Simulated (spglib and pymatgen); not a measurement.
Si$_{3}$N$_{4}$: trigonal, a = 7.7522 Å, b = 7.7522 Å, c = 5.6189 Å, α = 90.00°, β = 90.00°, γ = 120.00°.

### Question
Give the spacings of the planes (1 -2 1) and (232) and the angle between them.

### Answer
d(1 -2 1) = 3.191 Å, d(232) = 1.351 Å, angle between normals 99.0°; both lie in the zone [-1 0 1].

### Question
Compute d for (3 -1 -2) and (111) and their interplanar angle.

### Answer
d(3 -1 -2) = 1.883 Å, d(111) = 3.191 Å, angle between normals 88.9°; both lie in the zone [1 -5 4].

### Question
Compute d for (331) and (-1 3 2) and their interplanar angle.

### Answer
d(331) = 1.259 Å, d(-1 3 2) = 1.883 Å, angle between normals 51.4°; both lie in the zone [3 -7 12].

Coordinates from mp-2245 of the Materials Project (computed, not measured). (spglib and pymatgen; tolerance 0.01 Å.)
